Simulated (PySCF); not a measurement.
Gas-phase reaction: 6 GeH₃ + N₂ ⇌ 2 Ge₃H₈ + N₂H₂

Energies from PySCF, thermal terms from the rigid-rotor harmonic-oscillator model, ideal gas at 1 bar. † marks an energy on the PBE0/def2-TZVP geometry and frequencies; other levels use their own. 6-31G* has spherical d functions here. Open shells (unrestricted): GeH₃ (multiplicity 2); the rest are closed-shell singlets. Ge: all electrons, no relativistic terms. GeH₃: computed as isolated molecules; such fragments, hydroxides, amides, oligomers or adducts are transient or little studied in the gas.

LDA/def2-TZVP† gives ΔH°(298 K) = -891 kJ.

**Question.** What do PBE/def2-TZVP†, PBE/def2-SVP, HF/6-31G* give?

**Answer.** PBE/def2-TZVP†: -705 kJ; PBE/def2-SVP: -711 kJ; HF/6-31G*: -389 kJ. For scale, ΔH°(298 K) is -891 kJ at this level, -697 kJ at ωB97M-V/def2-TZVP†, and runs from -891 to -372 kJ over the 18 levels computed.
